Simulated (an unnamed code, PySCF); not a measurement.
System: AlF, net charge 0, singlet state. SMILES: [F][Al]
Structure (B3LYP-D3(BJ)/def2-TZVP (unnamed code) minimum search):
```xyz
2

Al     0.0000     0.0000    -0.6838
F      0.0000     0.0000     0.9878
```
Charge 0, spin multiplicity 1.

Wanted: vertical triplet-singlet gap, E(triplet) - E(singlet), in eV. Conventions: open shells spin-unrestricted; 6-311+G** with 5d, 6d on Na to Ar in the unnamed code; no spin-orbit coupling; non-relativistic; 6-31G* and kin with 6d, 5d where marked; each state is the SCF solution reached for its charge and spin; frozen cores in correlated levels. First-principles rows: single points at B3LYP-D3(BJ) geometries (unnamed code). Levels can end on unlike triplets.

```json
[
 {"level": "HF/6-31G*", "program": "unnamed code", "vertical triplet-singlet gap, E(triplet) - E(singlet) (eV)": "2.55"},
 {"level": "PBE/6-31G*", "program": "unnamed code", "vertical triplet-singlet gap, E(triplet) - E(singlet) (eV)": "3.31"},
 {"level": "B3LYP/6-31G*", "program": "unnamed code", "vertical triplet-singlet gap, E(triplet) - E(singlet) (eV)": "3.48"},
 {"level": "B3LYP/6-311+G**", "program": "unnamed code", "vertical triplet-singlet gap, E(triplet) - E(singlet) (eV)": "3.41"},
 {"level": "M06-2X/6-31G* (5d)", "program": "PySCF", "vertical triplet-singlet gap, E(triplet) - E(singlet) (eV)": "3.50"},
 {"level": "MP2/6-311+G**", "program": "unnamed code", "vertical triplet-singlet gap, E(triplet) - E(singlet) (eV)": "3.07"},
 {"level": "B3LYP/def2-TZVPD", "program": "unnamed code", "vertical triplet-singlet gap, E(triplet) - E(singlet) (eV)": "3.37"}
]
```

No value to compare with is used here. The 6 habitual levels span 2.55 (HF/6-31G*) to 3.50 eV (M06-2X/6-31G* (5d)); B3LYP/def2-TZVPD gives 3.37.

The levels are drawn from those run, B3LYP/6-31G* more often than the rest, none by its result; runs whose electronic state is in doubt are left out.
